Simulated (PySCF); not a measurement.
Gas-phase reaction: BO + 3 F → BF3 + O

Computed with PySCF and rigid-rotor harmonic-oscillator thermochemistry at 1 bar. The comparison is the NASA 1993 polynomial table, which mixes measured and estimated data. After a fit of one offset per element over all species, the range-separated, M06-2X, PBE0/def2-QZVP and CCSD(T)/def2-TZVPP enthalpies, where run, lie to one side of the table for BO (+18 kJ/mol): a fault of the table's entry, another state or a shared error of the levels is possible; this was not checked at source. † marks an energy on the PBE0/def2-TZVP geometry and frequencies; other levels use their own. CCSD(T) freezes the core. 6-31G* has spherical d functions here. Open shells (unrestricted): BO (multiplicity 2), F (multiplicity 2, electronic degeneracy 6), O (multiplicity 3, electronic degeneracy 9); the rest are closed-shell singlets. Spin-orbit splitting is ignored; it lowers the true energy and changes the entropy of F, O. B3LYP is the form with VWN-RPA correlation. CCSD(T) isn't extrapolated to the basis-set limit; its ΔH°(298 K) is -1093.5 kJ in def2-SVP and -1122.0 kJ in def2-TZVPP. The harmonic model lacks anharmonicity and excited electronic states, which grow with temperature; levels with a mode under 35 cm⁻¹ are left out. The table's entry may be an old estimate for BO (not checked at source).

ΔH° and ΔS° at 298 K: table -1125 kJ, -264 J/K; B3LYP/def2-TZVP† -1117 kJ, -269 J/K; BLYP/def2-TZVP† -1109 kJ, -269 J/K; CCSD(T)/def2-SVP† -1094 kJ, -269 J/K; HF/6-31G* -944 kJ, -270 J/K.

**Question.** With the heat capacities included, give log10 K at 500, 800, 1000, 1400, 1800 K for each.

**Answer.** 
| T (K) | table | B3LYP/def2-TZVP† | BLYP/def2-TZVP† | CCSD(T)/def2-SVP† | HF/6-31G* |
|---|---|---|---|---|---|
| 500 | 103.6 | 102.6 | 101.7 | 100.1 | 84.4 |
| 800 | 59.3 | 58.7 | 58.2 | 57.1 | 47.3 |
| 1000 | 44.5 | 44.0 | 43.6 | 42.8 | 34.9 |
| 1400 | 27.7 | 27.3 | 27.0 | 26.4 | 20.7 |
| 1800 | 18.3 | 18.0 | 17.8 | 17.3 | 12.9 |
Ten kJ in ΔG° is worth 1.04 decades in K at 500 K and 0.29 at 1800 K. Holding ΔH° and ΔS° at their 298 K values would give 18.8 (table), 18.4 (B3LYP/def2-TZVP†), 18.2 (BLYP/def2-TZVP†) at 1800 K.
